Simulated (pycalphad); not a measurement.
Source of the numbers: pycalphad with the COST 507 light-alloy database (1999); pressure 1 atm. No gas phase is included, though pure Zn would boil below 1177 °C. The data set is of 1999 and partly superseded. Diffusion is slow at the low end, where real alloys seldom reach equilibrium.

Molar enthalpy of Zn-36.54Cu (wt.%) in equilibrium (SER reference):

| T (°C) | H (kJ/mol) | phases |
|---|---|---|
| 1177 | 33.56 | LIQUID |
| 1097 | 31.05 | LIQUID |
| 1017 | 28.55 | LIQUID |
| 937 | 26.06 | LIQUID |
| 897 | 24.83 | LIQUID |
| 857 | 23.60 | LIQUID |
| 777 | 11.23 | CUZN_GAMMA |
| 737 | 9.89 | CUZN_GAMMA |
| 697 | 8.56 | CUZN_GAMMA |
| 617 | 5.92 | CUZN_GAMMA |
| 537 | 3.31 | CUZN_GAMMA |
| 457 | 0.78 | CUZN_GAMMA |
| 377 | -1.63 | CUZN_GAMMA |
| 297 | -3.92 | CUZN_GAMMA |
| 217 | -6.11 | CUZN_GAMMA |
| 137 | -8.22 | CUZN_GAMMA |

Cooling from 857 °C to 777 °C, across the freezing range, releases 12.4 kJ/mol, or 191 J/g. The slope is 31 J/(mol K) in the liquid and 33 J/(mol K) just below the solidus, where it includes any heat of precipitation. Liquidus 829 °C, solidus 808 °C. Changes were sought between steps of 40 K, so a narrower field can be missed.

Database names, with the compositions (at.%) that they take in these runs: CUZN_GAMMA: Zn 62 Cu 37.
